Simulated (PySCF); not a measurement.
Gas-phase reaction: 6 SF2 ⇌ S6 + 6 F2

Computed with PySCF (xtb for GFN2) and rigid-rotor harmonic-oscillator thermochemistry at 1 bar. † marks an energy on the PBE0/def2-TZVP geometry and frequencies; other levels use their own. MP2 and CCSD(T) freeze the core. All species are closed-shell singlets. MP2 isn't extrapolated to the basis-set limit; its ΔH°(298 K) is 1725.6 kJ in def2-SVP and 1900.5 kJ in def2-TZVPP. CCSD(T) isn't extrapolated to the basis-set limit. The harmonic model lacks anharmonicity and excited electronic states, which grow with temperature; levels with a mode under 35 cm⁻¹ are left out.

ΔH° and ΔS° at 298 K: CCSD(T)/def2-SVP† 1620 kJ, 19 J/K; GFN2-xTB 1635 kJ, 16 J/K; MP2/def2-SVP† 1726 kJ, 19 J/K; PBE/def2-SVP 1582 kJ, 23 J/K; r2SCAN/def2-TZVP† 1812 kJ, 19 J/K.

**Question.** With the heat capacities included, give log10 K (1 bar) at 500, 600, 1000, 1400, 1600 K from CCSD(T)/def2-SVP†, GFN2-xTB, MP2/def2-SVP†, PBE/def2-SVP, r2SCAN/def2-TZVP†.

**Answer.** 
```tsv
T (K)	CCSD(T)/def2-SVP†	GFN2-xTB	MP2/def2-SVP†	PBE/def2-SVP	r2SCAN/def2-TZVP†
500	-168.1	-169.9	-179.2	-164.0	-188.2
600	-139.9	-141.3	-149.0	-136.3	-156.5
1000	-83.2	-84.1	-88.7	-81.0	-93.2
1400	-58.9	-59.5	-62.8	-57.2	-66.0
1600	-51.2	-51.8	-54.7	-49.7	-57.5
```
